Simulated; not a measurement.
Relaxation path of CAl3 (start arrangement: rhombus, atoms in the order Al-C-Al-Al). Level of theory: PBE-D3(BJ)/def2-TZVP, unrestricted as run.

```xyz
4

Al     0.0000     1.0997     0.0000
C      1.9134     0.0000     0.0000
Al     0.0000    -1.0997     0.0000
Al    -1.9134     0.0000     0.0000
```
Charge 0, spin multiplicity 2.

Energy above the end point at the optimiser's evaluations (trial steps that it rejected included):

```json
[
 {"evaluation": "1", "kcal/mol": "75.90"},
 {"evaluation": "2", "kcal/mol": "27.48"},
 {"evaluation": "3", "kcal/mol": "5.92"},
 {"evaluation": "4", "kcal/mol": "0.56"},
 {"evaluation": "5", "kcal/mol": "0.08"},
 {"evaluation": "6", "kcal/mol": "0.00"},
 {"evaluation": "7", "kcal/mol": "0.00"},
 {"evaluation": "8", "kcal/mol": "0.00"}
]
```

Distances along the way (Å):

| evaluation | Al1–Al3 |
|---|---|
| 1 | 2.20 |
| 2 | 2.36 |
| 3 | 2.59 |
| 5 | 3.05 |
| 6 | 3.01 |
| 8 | 3.01 |

Outcome: the atoms rearrange to a network that is planar, 4 bonds (3 Al with 2 neighbours, 1 C with 2 neighbours); minimum (C2v). The multiplicity was held at 2; other spin states were not compared, and one may lie lower. <S²> = 0.81.
